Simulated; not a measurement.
Worked example: self-consistent single point of a (001) slab of SrO (cut from a parent of space group no. 225; 8 atoms in the cell) in the unnamed code.

Computed with PBEsol, default PAW files made with PBE (plane waves; the unnamed code).

```xyz
8
Lattice="3.6304 0.0000 0.0000 -3.6304 3.6304 0.0000 0.0000 0.0000 21.7013" Properties=species:S:1:pos:R:3 pbc="T T T"
O     -1.8152     1.8152     9.5671
O      0.0000     0.0000     7.0000
O     -1.8152     1.8152    14.7013
O      0.0000     0.0000    12.1343
Sr     0.0000     0.0000     9.5671
Sr    -1.8152     1.8152     7.0000
Sr     0.0000     0.0000    14.7013
Sr    -1.8152     1.8152    12.1343
```

Reference input (self-consistent single point, DFT, PBEsol, plane waves, default PAW files made with PBE): basis.ecutwfc = 420 eV; kpoints.mp_grid.grid = 9 9 1; hamiltonian.xc = pbesol; hamiltonian.pseudopotentials = {kind: paw} (the program's default PAW files); scf.occupations.method = fermi_dirac; scf.occupations.width = 0.05 eV. This run's input differs from it in these lines:

Input for the unnamed code:
```diff
@@ -16,3 +16,3 @@
 basis:
-  ecutwfc: 420.0
+  ecutwfc: 840.0
 kpoints:
```

Output (repeated stretches shortened):

```
SCF iter   1: F=—  HF=-16223.532586 eV  |F-HF|=—  |Δ(HF+E_count)|=         —  Δρ=9.44e-3  dr2=2.45e-1  ethr=1.77e-3  ⟨swp⟩=12.6  Hψ=3807  notcnv=0
all-band conjugate gradients solve this SCF's bands
preconditioner: auto → Resta (q_TF=auto, 2.126 Å⁻¹)
SCF iter   2: F=—  HF=-16223.500285 eV  |F-HF|=—  |Δ(HF+E_count)|=   3.23e-2  Δρ=5.68e-3  dr2=7.25e-2  ethr=3.82e-4  ⟨swp⟩=2.9  Hψ=1128  notcnv=0  defer=41
   [... lines left out ...]
SCF iter   5: F=—  HF=-16223.484625 eV  |F-HF|=—  |Δ(HF+E_count)|=   9.88e-5  Δρ=8.62e-5  dr2=1.34e-5  ethr=9.41e-7  ⟨swp⟩=2.0  Hψ=772  notcnv=0  defer=41
SCF iter   6: F=—  HF=-16223.484868 eV  |F-HF|=—  |Δ(HF+E_count)|=   2.43e-4  Δρ=2.54e-5  dr2=2.44e-6  ethr=2.10e-8  ⟨swp⟩=2.0  Hψ=969  notcnv=0  defer=41
SCF iter   7: F=—  HF=-16223.484868 eV  |F-HF|=—  |Δ(HF+E_count)|=   3.54e-7  Δρ=7.26e-6  dr2=1.02e-7  ethr=3.81e-9  ⟨swp⟩=2.9  Hψ=1037  notcnv=0  defer=41
SCF iter   8: F=-16223.484868 eV  HF=-16223.484868 eV  |F-HF|=4.92e-9  |Δ(HF+E_count)|=   9.25e-8  Δρ=2.34e-6  dr2=1.64e-8  ethr=1.56e-10  ⟨swp⟩=14.2  Hψ=3216  notcnv=0
SCF 1 converged in 8 iterations: F = -16223.484868 eV  dr2 = 1.64e-8
Free energy (F): -16223.484868 eV
Internal energy: -16223.484868 eV  (E = F + TS)
E sigma→0 (E₀):  -16223.484868 eV
Fermi energy:    3.189923 eV
--- Forces (eV/Å), atoms counted from 1 ---
  atom   1  O      0.00000000     0.00000000    -0.20409530
  atom   2  O      0.00000000    -0.00000000     0.44028727
  atom   3  O      0.00000000     0.00000000    -0.44028727
  atom   4  O      0.00000000     0.00000000     0.20409530
  atom   5  Sr     0.00000000     0.00000000    -0.12390700
  atom   6  Sr     0.00000000     0.00000000    -0.07850624
  atom   7  Sr     0.00000000     0.00000000     0.07850624
  atom   8  Sr     0.00000000     0.00000000     0.12390700
--- Stress (GPa, compression-positive) ---
       -2.033092       0.000000       0.000000
        0.000000      -2.033092       0.000000
        0.000000       0.000000      -1.088827
  P = ⅓ Tr σ = -1.7183 GPa (-17.183 kbar)
  The stress holds the Pulay correction. Without it, at fixed plane waves, as pw.x and ABINIT print it: P = -1.7224 GPa
```

The run converged in 8 iterations. Against the reference run the free energy drops by 3.5 meV/atom, the largest force stays at 0.440 eV/Å and the gap on the mesh hardly changes (2.664 to 2.665 eV).

The starting cell has typed, rounded lattice constants, without a prior relaxation at this level. The slab is cut from that crystal, and its faces are unrelaxed. Its lattice was rescaled by up to half a per cent. Spin polarisation is off, though cut faces can carry moments; a gap of a slab can lie between surface states.
